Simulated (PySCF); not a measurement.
Gas-phase reaction: 3 SiH2ClNH2 + N + 3 SiCl3 ⇌ 2 SiH2 + 4 SiCl3NH2

Computed with PySCF and rigid-rotor harmonic-oscillator thermochemistry at 1 bar. † marks an energy on the PBE0/def2-TZVP geometry and frequencies; other levels use their own. MP2 freezes the core. 6-31G* has spherical d functions here. Open shells (unrestricted): N (multiplicity 4), SiCl3 (multiplicity 2); the rest are closed-shell singlets. SiH2ClNH2, SiCl3NH2: computed as isolated molecules; such fragments, hydroxides, amides, oligomers or adducts are transient or little studied in the gas. MP2 isn't extrapolated to the basis-set limit.

MP2/def2-TZVPP† gives ΔH°(298 K) = -626 kJ.

Task: What do LDA/def2-TZVP†, HF/6-31G*, PBE0/def2-QZVP† give?

Result: LDA/def2-TZVP†: -725 kJ; HF/6-31G*: -256 kJ; PBE0/def2-QZVP†: -576 kJ. For scale, ΔH°(298 K) is -626 kJ at this level, -669 kJ at ωB97M-V/def2-TZVP†, and runs from -843 to -256 kJ over the 20 levels computed.
